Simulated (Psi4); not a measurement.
HNa, singlet, geometry from GFN2-xTB (such geometries of metal compounds can be far from the true shape); Psi4 1.11 with HF/3-21G.

Psi4 was given this input:
```
memory 2 GB

molecule {
0 1
  Na   -0.00000000   -0.00000000   -0.13034799
  H     0.00000000    0.00000000    1.43382793
}

set basis 3-21g

energy('scf')
print_variables()
```

Problem. What does Psi4 print? Leave out banner, timings and long lists.

Solution. 
```
   => Loading Basis Set <=

    Name: 3-21G
    Role: ORBITAL
    Keyword: BASIS

         ---------------------------------------------------------
                                   SCF
               by Justin Turney, Rob Parrish, Andy Simmonett
                          and Daniel G. A. Smith
                              RHF Reference
         ---------------------------------------------------------

  ==> Geometry <==

    Molecular point group: c2v
    Full point group: C_inf_v

    Geometry (in Angstrom), charge = 0, multiplicity = 1:

       Center              X                  Y                   Z               Mass
    ------------   -----------------  -----------------  -----------------  -----------------
         NA           0.000000000000     0.000000000000    -0.065690569911    22.989769282000
         H            0.000000000000     0.000000000000     1.498485350089     1.007825032230

  Running in c2v symmetry.

  Rotational constants: A = ************  B =      7.13630  C =      7.13630 [cm^-1]
  Rotational constants: A = ************  B = 213940.97023  C = 213940.97023 [MHz]
  Nuclear repulsion =    3.721416013980064

  Charge       = 0
  Multiplicity = 1
  Electrons    = 12
  Nalpha       = 6
  Nbeta        = 6

  ==> Algorithm <==

  SCF Algorithm Type is DF.
  DIIS enabled.
  MOM disabled.
  Fractional occupation disabled.
  Guess Type is SAD.
  Energy threshold   = 1.00e-06
  Density threshold  = 1.00e-06
  Integral threshold = 1.00e-12

  ==> Primary Basis <==

  Basis Set: 3-21G
    Blend: 3-21G
    Number of shells: 9
    Number of basis functions: 15
    Number of Cartesian functions: 15
    Spherical Harmonics?: false
    Max angular momentum: 1

   => Loading Basis Set <=

    Name: (3-21G AUX)
    Role: JKFIT
    Keyword: DF_BASIS_SCF

  ==> Integral Setup <==

  SCF_SUBTYPE=INCORE selected. In-core MEM_DF algorithm will be used.
  Using in-core AOs.

  ==> MemDFJK: Density-Fitted J/K Matrices <==

    J tasked:                   Yes
    K tasked:                   Yes
    wK tasked:                   No
    Algorithm:                 Core
    Schwarz Cutoff:           1E-12
    Mask sparsity (%):       0.0000
    Fitting Condition:        1E-10

   => Auxiliary Basis Set <=

  Basis Set: (3-21G AUX)
    Blend: DEF2-UNIVERSAL-JKFIT
    Number of shells: 40
    Number of basis functions: 157
    Number of Cartesian functions: 157
    Spherical Harmonics?: false
    Max angular momentum: 4

  Minimum eigenvalue in the overlap matrix is 7.7227135018E-02.
  Reciprocal condition number of the overlap matrix is 2.7863342465E-02.
    Using symmetric orthogonalization.

  ==> Pre-Iterations <==

  SCF Guess: Superposition of Atomic Densities via on-the-fly atomic UHF (no occupation information).

   -------------------------
    Irrep   Nso     Nmo
   -------------------------
     A1         9       9
     A2         0       0
     B1         3       3
     B2         3       3
   -------------------------
    Total      15      15
   -------------------------

  ==> Iterations <==

                           Total Energy        Delta E     RMS |[F,P]|

   @DF-RHF iter SAD:  -161.14934560782328   -1.61149e+02   0.00000e+00
   @DF-RHF iter   1:  -161.34322549756166   -1.93880e-01   1.06223e-02 DIIS/ADIIS
   @DF-RHF iter   2:  -161.36331724947246   -2.00918e-02   1.78965e-03 DIIS/ADIIS
   @DF-RHF iter   3:  -161.36425852070028   -9.41271e-04   5.16645e-04 DIIS/ADIIS
   @DF-RHF iter   4:  -161.36433490273168   -7.63820e-05   8.29737e-05 DIIS
   @DF-RHF iter   5:  -161.36433857897816   -3.67625e-06   8.17151e-06 DIIS
   @DF-RHF iter   6:  -161.36433859979576   -2.08176e-08   6.91542e-07 DIIS
  Energy and wave function converged.

  ==> Post-Iterations <==

    Orbital Energies [Eh]
    ---------------------

    Doubly Occupied:

       1A1   -40.179888     2A1    -2.746853     3A1    -1.465441
       1B2    -1.462186     1B1    -1.462186     4A1    -0.282454

    Virtual:

       5A1     0.005632     2B1     0.043604     2B2     0.043604
       6A1     0.101808     7A1     0.134114     3B2     0.173583
       3B1     0.173583     8A1     0.287782     9A1     1.485798

    Final Occupation by Irrep:
             A1    A2    B1    B2
    DOCC [     4,    0,    1,    1 ]
    NA   [     4,    0,    1,    1 ]
    NB   [     4,    0,    1,    1 ]

  @DF-RHF Final Energy:  -161.36433859979576

   => Energetics <=

    Nuclear Repulsion Energy =              3.7214160139800638
    One-Electron Energy =                -234.9734826369739267
    Two-Electron Energy =                  69.8877280231980933
    Total Energy =                       -161.3643385997957580

Computation Completed

Properties will be evaluated at   0.000000,   0.000000,   0.000000 [a0]

Properties computed using the SCF density matrix

 Multipole Moments:

 ------------------------------------------------------------------------------------
     Multipole            Electronic (a.u.)      Nuclear  (a.u.)        Total (a.u.)
 ------------------------------------------------------------------------------------

 L = 1.  Multiply by 2.5417464519 to convert [e a0] to [Debye]
 Dipole X            :          0.0000000            0.0000000            0.0000000
 Dipole Y            :          0.0000000            0.0000000            0.0000000
 Dipole Z            :         -3.8852972            1.4662179           -2.4190794
 Magnitude           :                                                    2.4190794

 ------------------------------------------------------------------------------------

  Variable Map:
  ----------------------------------------------------------------------------
  "CURRENT ENERGY"           =>    -161.364338599796
  "CURRENT REFERENCE ENERGY" =>    -161.364338599796
  "DD SOLVATION ENERGY"      =>       0.000000000000
  "HF KINETIC ENERGY"        =>     161.013178007978
  "HF POTENTIAL ENERGY"      =>    -322.377516607774
  "HF TOTAL ENERGY"          =>    -161.364338599796
  "HF VIRIAL RATIO"          =>       2.002180943176
  "NUCLEAR REPULSION ENERGY" =>       3.721416013980
  "ONE-ELECTRON ENERGY"      =>    -234.973482636974
  "PCM POLARIZATION ENERGY"  =>       0.000000000000
  "PE ENERGY"                =>       0.000000000000
  "SCF ITERATION ENERGY"     =>    -161.364338599796
  "SCF ITERATIONS"           =>       6.000000000000
  "SCF TOTAL ENERGY"         =>    -161.364338599796
  "TWO-ELECTRON ENERGY"      =>      69.887728023198

  Array Variable Map:
  ----------------------------------------------------------------------------
  "CURRENT DIPOLE"           =>       0.000000000000 ... -2.419079374510 1 by 3
  "SCF DIPOLE"               =>       0.000000000000 ... -2.419079374510 1 by 3
  "SCF TOTAL ENERGIES"       =>    -161.149345607823 ... -161.364338599796 1 by 7
```
